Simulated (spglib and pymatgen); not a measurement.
Space group Amm2 (No. 38); a = 4.1259 Å, b = 4.0752 Å, c = 21.8921 Å, α = β = γ = 90.00°

| atom | site | symmetry | x | y | z |
|---|---|---|---|---|---|
| Nd | 2b | mm2 | 0.5000 | 0.5000 | 0.2786 |
| Nd | 2b | mm2 | 0.5000 | 0.5000 | 0.6131 |
| Ni | 2a | mm2 | 0.0000 | 0.0000 | 0.5535 |
| Ge | 2b | mm2 | 0.5000 | 0.5000 | 0.9998 |
| Ge | 2b | mm2 | 0.5000 | 0.5000 | 0.8862 |
| Ge | 2a | mm2 | 0.0000 | 0.0000 | 0.9991 |
| Ge | 2a | mm2 | 0.0000 | 0.0000 | 0.8847 |
| Ge | 2a | mm2 | 0.0000 | 0.0000 | 0.6606 |
| Ge | 2a | mm2 | 0.0000 | 0.0000 | 0.2314 |

### Question
Which lines does a powder of this crystal give with neutron radiation (λ = 1.5401 Å)?

### Answer
Simulated powder pattern, neutron, λ = 1.5401 Å (kinematic, ideal powder, no thermal factors, coherent scattering alone; the 30 strongest lines at most, above 1 %, up to 2θ = 90°):

```json
[
 {"2θ (°)": "8.07", "I/Imax (%)": "18", "hkl": "(002)"},
 {"2θ (°)": "31.08", "I/Imax (%)": "9.3", "hkl": "(111)"},
 {"2θ (°)": "32.69", "I/Imax (%)": "15", "hkl": "(008)"},
 {"2θ (°)": "32.73", "I/Imax (%)": "17", "hkl": "(106)"},
 {"2θ (°)": "33.21", "I/Imax (%)": "100", "hkl": "(113)"},
 {"2θ (°)": "36.16", "I/Imax (%)": "13", "hkl": "(017)"},
 {"2θ (°)": "37.15", "I/Imax (%)": "15", "hkl": "(115)"},
 {"2θ (°)": "42.47", "I/Imax (%)": "15", "hkl": "(117)"},
 {"2θ (°)": "43.27", "I/Imax (%)": "23", "hkl": "(019)"},
 {"2θ (°)": "43.84", "I/Imax (%)": "39", "hkl": "(200)"},
 {"2θ (°)": "44.41", "I/Imax (%)": "38", "hkl": "(020)"},
 {"2θ (°)": "46.93", "I/Imax (%)": "9.2", "hkl": "(1 0 10)"},
 {"2θ (°)": "48.82", "I/Imax (%)": "41", "hkl": "(119)"},
 {"2θ (°)": "54.97", "I/Imax (%)": "11", "hkl": "(1 0 12)"},
 {"2θ (°)": "55.74", "I/Imax (%)": "12", "hkl": "(208)"},
 {"2θ (°)": "55.98", "I/Imax (%)": "11", "hkl": "(1 1 11)"},
 {"2θ (°)": "56.22", "I/Imax (%)": "12", "hkl": "(028)"},
 {"2θ (°)": "56.25", "I/Imax (%)": "13", "hkl": "(126)"},
 {"2θ (°)": "58.08", "I/Imax (%)": "12", "hkl": "(217)"},
 {"2θ (°)": "63.29", "I/Imax (%)": "25", "hkl": "(219)"},
 {"2θ (°)": "64.17", "I/Imax (%)": "42", "hkl": "(220)"},
 {"2θ (°)": "66.59", "I/Imax (%)": "11", "hkl": "(1 2 10)"},
 {"2θ (°)": "72.41", "I/Imax (%)": "19", "hkl": "(1 1 15)"},
 {"2θ (°)": "73.24", "I/Imax (%)": "14", "hkl": "(1 2 12)"},
 {"2θ (°)": "73.78", "I/Imax (%)": "27", "hkl": "(313)"},
 {"2θ (°)": "73.90", "I/Imax (%)": "16", "hkl": "(228)"},
 {"2θ (°)": "74.61", "I/Imax (%)": "27", "hkl": "(133)"},
 {"2θ (°)": "78.57", "I/Imax (%)": "13", "hkl": "(0 0 18)"},
 {"2θ (°)": "84.19", "I/Imax (%)": "19", "hkl": "(319)"},
 {"2θ (°)": "85.00", "I/Imax (%)": "19", "hkl": "(139)"}
]
```

Structure: Materials Project mp-1205918, relaxed with DFT. By spglib and pymatgen, symprec 0.01 Å.
